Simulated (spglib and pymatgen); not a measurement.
# La$_{2}$InGe$_{2}$ in P4/mbm

Space group P4/mbm (No. 127); a = b = 7.7372 Å, c = 4.4286 Å, α = β = γ = 90.00°

```json
[
 {"atom": "La", "site": "4h", "symmetry": "m.2m", "x": "0.1806", "y": "0.3194", "z": "0.5000"},
 {"atom": "In", "site": "2a", "symmetry": "4/m..", "x": "0.0000", "y": "0.0000", "z": "0.0000"},
 {"atom": "Ge", "site": "4g", "symmetry": "m.2m", "x": "0.3849", "y": "0.1151", "z": "0.0000"}
]
```

Problem. Describe the stacking of atomic layers parallel to (001) and the surface mesh of an ideal cut.

Solution. Surface mesh 7.737 Å × 7.737 Å, angle 90.0°, area 59.86 Å². The stacking repeats (up to a lateral shift) every 4.429 Å. Layers (atoms within 0.1 Å grouped), per mesh:

| layer | height (Å) | atoms | gap to next (Å) |
|---|---|---|---|
| 1 | 0.00 | La4 | 2.21 |
| 2 | 2.21 | Ge4 In2 | 2.21 |

Coordinates from mp-21288 of the Materials Project (computed, not measured). Analysis: spglib and pymatgen, 0.01 Å.
